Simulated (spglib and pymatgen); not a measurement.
## CeSbSe in Pnma

Space group Pnma (No. 62); a = 18.2409 Å, b = 4.2447 Å, c = 4.2405 Å, α = 90.00°, β = 90.00°, γ = 90.00°

```json
[
 {"atom": "Ce", "site": "4c", "symmetry": ".m.", "x": "0.1481", "y": "0.7500", "z": "0.2437"},
 {"atom": "Sb", "site": "4c", "symmetry": ".m.", "x": "0.0001", "y": "0.2500", "z": "0.2594"},
 {"atom": "Se", "site": "4c", "symmetry": ".m.", "x": "0.1853", "y": "0.2500", "z": "0.7439"}
]
```

**Question.** List all atoms of the conventional cell.

**Answer.** 12 atoms, in fractional coordinates:

| atom | x | y | z |
|---|---|---|---|
| Ce | 0.1481 | 0.7500 | 0.2437 |
| Ce | 0.3519 | 0.2500 | 0.7437 |
| Ce | 0.6481 | 0.7500 | 0.2563 |
| Ce | 0.8519 | 0.2500 | 0.7563 |
| Sb | 0.0001 | 0.2500 | 0.2594 |
| Sb | 0.4999 | 0.7500 | 0.7594 |
| Sb | 0.5001 | 0.2500 | 0.2406 |
| Sb | 0.9999 | 0.7500 | 0.7406 |
| Se | 0.1853 | 0.2500 | 0.7439 |
| Se | 0.3147 | 0.7500 | 0.2439 |
| Se | 0.6853 | 0.2500 | 0.7561 |
| Se | 0.8147 | 0.7500 | 0.2561 |

The structure is the DFT-relaxed one (GGA, GGA+U or r2SCAN) of Materials Project entry mp-1103153. Analysis: spglib and pymatgen, 0.01 Å.
